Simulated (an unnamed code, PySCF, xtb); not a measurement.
Homolysis of single bonds, series B F-OH. All species are isolated molecules in the gas phase. One relaxed conformer stands for each flexible species; it need not be the lowest. Strings in code marks are SMILES.

Quantity: homolytic bond dissociation enthalpy at 298 K (no spin–orbit term), in eV. Thermal and zero-point terms are GFN2-xTB rigid-rotor harmonic values (xtb).

Level 1: PBE-D3(BJ)/def2-TZVP // PBE0-D4/def2-TZVP (PySCF)
Level 2: M06-2X/6-31G* // PBE0-D4/def2-TZVP (PySCF)
Level 3: PBE/6-31G* // PBE0-D4/def2-TZVP (PySCF)
Level 4: HF/cc-pVTZ // PBE0-D4/def2-TZVP (unnamed code)

| species | level 1 | level 2 | level 3 | level 4 |
|---|---|---|---|---|
| B–F bond of `OB(F)F` (H–O–B–F torsion 180°), giving `O[B]F` (H–O–B–F torsion 0°) and `[F]` | 7.36 | ? | 7.55 | 5.72 |
| O–B bond of `OB(O)F` (H–O–B–F torsion 0°, F–B–O–H torsion 180°), giving `O[B]F` (H–O–B–F torsion 0°) and `[OH]` | 6.41 | ? | 6.54 | 5.05 |
| B–F bond of `OB(O)F` (H–O–B–F torsion 0°, F–B–O–H torsion 180°), giving `O[B]O` (H–O–B–O torsion -180°, O–B–O–H torsion 180°) and `[F]` | 7.28 | ? | ? | 5.69 |
| O–B bond of `OB(F)F` (H–O–B–F torsion 180°), giving `F[B]F` and `[OH]` | 6.46 | ? | 6.61 | 5.10 |
| F–B bond of `FB(F)F`, giving `F[B]F` and `[F]` | 7.36 | 7.52 | 7.58 | 5.71 |

**Question.** Some entries are withheld; supply them.

**Answer.** 
- B–F bond of `OB(F)F` (H–O–B–F torsion 180°), giving `O[B]F` (H–O–B–F torsion 0°) and `[F]`, level 2: 7.50
- O–B bond of `OB(O)F` (H–O–B–F torsion 0°, F–B–O–H torsion 180°), giving `O[B]F` (H–O–B–F torsion 0°) and `[OH]`, level 2: 6.64
- B–F bond of `OB(O)F` (H–O–B–F torsion 0°, F–B–O–H torsion 180°), giving `O[B]O` (H–O–B–O torsion -180°, O–B–O–H torsion 180°) and `[F]`, level 2: 7.47
- B–F bond of `OB(O)F` (H–O–B–F torsion 0°, F–B–O–H torsion 180°), giving `O[B]O` (H–O–B–O torsion -180°, O–B–O–H torsion 180°) and `[F]`, level 3: 7.49
- O–B bond of `OB(F)F` (H–O–B–F torsion 180°), giving `F[B]F` and `[OH]`, level 2: 6.70
